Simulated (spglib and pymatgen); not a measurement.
**Na$_{2}$SO$_{4}$: one structure**

This cell was written in a non-standard basis with a shifted origin.

```
Na2SO4
1.0
    2.78440    -4.41400     6.90124
    2.78440     4.41400    -6.90124
    0.00000     0.00000     6.90124
Na O S
4 8 2
Direct
  0.23249   0.79569   0.15304
  0.54278   0.48540   0.28246
  0.23249   0.79569   0.65304
  0.92220   0.10598   0.02362
  0.97844   0.04974   0.58466
  0.89764   0.56356   0.50576
  0.56734   0.02782   0.80032
  0.48654   0.54164   0.06846
  0.48654   0.54164   0.72142
  0.97844   0.04974   0.23762
  0.46462   0.13054   0.50576
  0.00036   0.46084   0.80032
  0.58253   0.44565   0.70296
  0.88245   0.14573   0.60312
```

**Question.** Determine the space group and list the independent atoms.

**Answer.** Orthorhombic, point group mmm, Pearson symbol oS28; the primitive cell holds 14 atoms. Sites, in one of the equivalent choices of origin:

Space group Cmcm (No. 63); a = 5.569 Å, b = 8.828 Å, c = 6.901 Å, α = 90.00°, β = 90.00°, γ = 90.00°

```tsv
atom	site	symmetry	x	y	z
Na	4c	m2m	0.0000	0.1897	0.7500
Na	4b	2/m..	0.0000	0.5000	0.0000
S	4c	m2m	0.0000	0.1500	0.2500
O	8f	m..	0.0000	0.2460	0.0765
O	8g	..m	0.2165	0.0514	0.2500
```

Structure: Materials Project mp-3143, relaxed with DFT. (spglib and pymatgen; tolerance 0.01 Å.)
